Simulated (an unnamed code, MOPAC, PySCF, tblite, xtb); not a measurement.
Energy landscape of H₂F, doublet: collinear H-F-H surface. Scanned: H-F distance and F-H distance.

- GFN2-xTB, 300 K electronic temperature (tblite)
- UHF/def2-SVP (PySCF)
- FCI/cc-pVDZ = full CI/cc-pVDZ, frozen core (unnamed code)
- UHF/cc-pVDZ (unnamed code)
- MP2/cc-pVDZ = MP2 on UHF/cc-pVDZ, frozen core in the unnamed code
- CCSD/cc-pVDZ = CCSD on UHF/cc-pVDZ, frozen core (unnamed code)
- CCSD(T)/cc-pVDZ = CCSD(T) on UHF/cc-pVDZ, frozen core in the unnamed code
- CASSCF(9,6)/cc-pVDZ (unnamed code)
- MRCISD+Q/cc-pVDZ = FIC MRCISD+Q on CASSCF(9,6)/cc-pVDZ, frozen core (unnamed code)
- NEVPT2/cc-pVDZ = SC NEVPT2 on CASSCF(9,6)/cc-pVDZ, frozen core (unnamed code)
- NEVPT4(SD)/cc-pVDZ = FIC NEVPT4(SD) on CASSCF(9,6)/cc-pVDZ, frozen core run with the unnamed code
- CCSDT/cc-pVDZ = CCSDT on UHF/cc-pVDZ, frozen core run with the unnamed code
- CCSDT(Q)/cc-pVDZ = CCSDT(Q) on UHF/cc-pVDZ, frozen core (unnamed code)
- UKS-BLYP/cc-pVDZ = unrestricted BLYP/cc-pVDZ run with the unnamed code
- UKS-PBE/cc-pVDZ = unrestricted PBE/cc-pVDZ (unnamed code)
- PM6, unrestricted, heats of formation (MOPAC)
- PM7, unrestricted, heats of formation (MOPAC)
- GFN1-xTB (xtb)
- UKS-B3LYP/6-31G* = PySCF with unrestricted B3LYP/6-31G*, spherical d
- UMP2/6-31G* = unrestricted MP2 (frozen core)/6-31G*, spherical d (PySCF)
- UKS-B3LYP/3-21G = unrestricted B3LYP/3-21G in PySCF
- UKS-M06-2X/6-31G* = unrestricted M06-2X/6-31G*, spherical d in PySCF

Energies in kJ/mol at chosen points (x: H-F distance (Å); y: F-H distance (Å)), relative to x = 2.67, y = 0.91:

```csv
method,"(1.10, 0.85)","(2.67, 0.85)","(1.10, 1.75)","(0.97, 0.91)","(0.83, 1.49)","(1.10, 1.07)","(0.78, 1.93)"
GFN2-xTB,598.5,20.1,73.6,888.5,150.0,442.8,110.3
UHF,291.7,9.7,122.4,357.0,115.3,263.2,91.0
FCI/cc-pVDZ,267.3,17.0,90.4,317.5,111.0,205.5,102.2
UHF/cc-pVDZ,293.7,9.9,119.2,362.9,113.7,262.7,89.9
MP2/cc-pVDZ,271.8,16.9,92.9,323.4,112.4,217.8,102.4
CCSD/cc-pVDZ,268.9,16.6,92.6,320.4,111.2,209.6,101.5
CCSD(T)/cc-pVDZ,267.3,16.9,90.9,317.6,110.9,206.0,101.9
"CASSCF(9,6)/cc-pVDZ",303.5,17.0,92.7,372.7,122.9,253.0,104.2
MRCISD+Q/cc-pVDZ,269.5,16.8,91.9,320.1,111.9,208.3,102.0
NEVPT2/cc-pVDZ,275.1,17.9,91.9,324.9,114.8,210.3,105.2
NEVPT4(SD)/cc-pVDZ,269.6,16.9,91.5,319.8,111.9,207.6,102.2
CCSDT/cc-pVDZ,267.2,16.9,90.7,317.4,110.9,205.7,102.0
CCSDT(Q)/cc-pVDZ,267.3,17.0,90.3,317.5,111.0,205.5,102.2
UKS-BLYP/cc-pVDZ,217.0,22.6,55.1,244.7,95.7,119.9,106.3
UKS-PBE/cc-pVDZ,220.6,21.7,61.5,250.1,97.9,127.4,106.3
PM6,125.9,35.3,44.8,123.9,89.6,44.5,135.3
PM7,128.8,5.7,110.2,129.8,81.1,121.0,68.4
GFN1-xTB,221.5,17.9,60.7,222.9,96.8,180.6,93.4
UKS-B3LYP/6-31G*,247.2,21.9,65.1,283.8,105.0,148.6,107.7
UMP2/6-31G*,306.5,22.8,82.2,364.4,128.9,227.1,118.0
UKS-B3LYP/3-21G,226.3,33.1,27.4,259.3,101.3,96.1,125.6
UKS-M06-2X/6-31G*,270.8,20.9,78.8,312.6,114.4,180.1,110.2
```
